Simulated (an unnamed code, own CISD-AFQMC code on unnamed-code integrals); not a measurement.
CH2S, SMILES `C=S` (charge 0, multiplicity 1).

Z-matrix (Å, degrees):
```
C
H 1 1.0888
H 1 1.0888 2 115.50
S 1 1.6053 2 122.25 3 -179.95
```
Charge 0, multiplicity 1.

Frozen-core correlation energies in cc-pVTZ at a geometry from B3LYP-D3(BJ)/def2-TZVP, on an HF energy of -436.55674 Ha (<S^2> = 0.00, restricted and unstable towards unrestricted orbitals). Wave-function levels are from the unnamed code, the walk from an own CISD-AFQMC code on the unnamed code integrals (time step 0.005/Ha, trial state from CCSD amplitudes, largest double 0.14).

| level | correlation energy (mHa) |
|---|---|
| MP2 | -334.8 |
| CCSD | -359.8 |
| CCSD(T) | -377.9 |

Question: What correlation energy does phaseless AFQMC give, and where does it lie among these levels?

Answer: -379.4 ± 0.4 mHa (one standard error). AFQMC minus each level: MP2 -44.6 mHa, CCSD -19.6 mHa, CCSD(T) -1.5 mHa.
